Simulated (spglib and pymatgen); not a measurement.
Space group P-1 (No. 2); a = 5.8775 Å, b = 7.2476 Å, c = 8.2492 Å, α = 98.02°, β = 104.28°, γ = 106.40°

```tsv
atom	site	symmetry	x	y	z
Sr	2i	1	0.6626	0.2861	0.4569
H	2i	1	0.0556	0.9408	0.2922
H	2i	1	0.2296	0.9558	0.0538
H	2i	1	0.1567	0.3936	0.0755
H	2i	1	0.5908	0.7181	0.0999
P	2i	1	0.0484	0.2687	0.1719
P	2i	1	0.3245	0.2423	0.7193
O	2i	1	0.7772	0.1446	0.0453
O	2i	1	0.0271	0.1852	0.6754
O	2i	1	0.0113	0.3897	0.3225
O	2i	1	0.5784	0.5721	0.3427
O	2i	1	0.2026	0.1326	0.2165
O	2i	1	0.4011	0.0737	0.6459
```

Q: Expand the sites to the full conventional cell.

A: 26 atoms, in fractional coordinates:

| atom | x | y | z |
|---|---|---|---|
| Sr | 0.3374 | 0.7139 | 0.5431 |
| Sr | 0.6626 | 0.2861 | 0.4569 |
| H | 0.0556 | 0.9408 | 0.2922 |
| H | 0.9444 | 0.0592 | 0.7078 |
| H | 0.2296 | 0.9558 | 0.0538 |
| H | 0.7704 | 0.0442 | 0.9462 |
| H | 0.1567 | 0.3936 | 0.0755 |
| H | 0.8433 | 0.6064 | 0.9245 |
| H | 0.4092 | 0.2819 | 0.9001 |
| H | 0.5908 | 0.7181 | 0.0999 |
| P | 0.0484 | 0.2687 | 0.1719 |
| P | 0.9516 | 0.7313 | 0.8281 |
| P | 0.3245 | 0.2423 | 0.7193 |
| P | 0.6755 | 0.7577 | 0.2807 |
| O | 0.2228 | 0.8554 | 0.9547 |
| O | 0.7772 | 0.1446 | 0.0453 |
| O | 0.0271 | 0.1852 | 0.6754 |
| O | 0.9729 | 0.8148 | 0.3246 |
| O | 0.0113 | 0.3897 | 0.3225 |
| O | 0.9887 | 0.6103 | 0.6775 |
| O | 0.4216 | 0.4279 | 0.6573 |
| O | 0.5784 | 0.5721 | 0.3427 |
| O | 0.2026 | 0.1326 | 0.2165 |
| O | 0.7974 | 0.8674 | 0.7835 |
| O | 0.4011 | 0.0737 | 0.6459 |
| O | 0.5989 | 0.9263 | 0.3541 |

The structure is the DFT-relaxed one (GGA, GGA+U or r2SCAN) of Materials Project entry mp-765294. By spglib and pymatgen, symprec 0.01 Å.
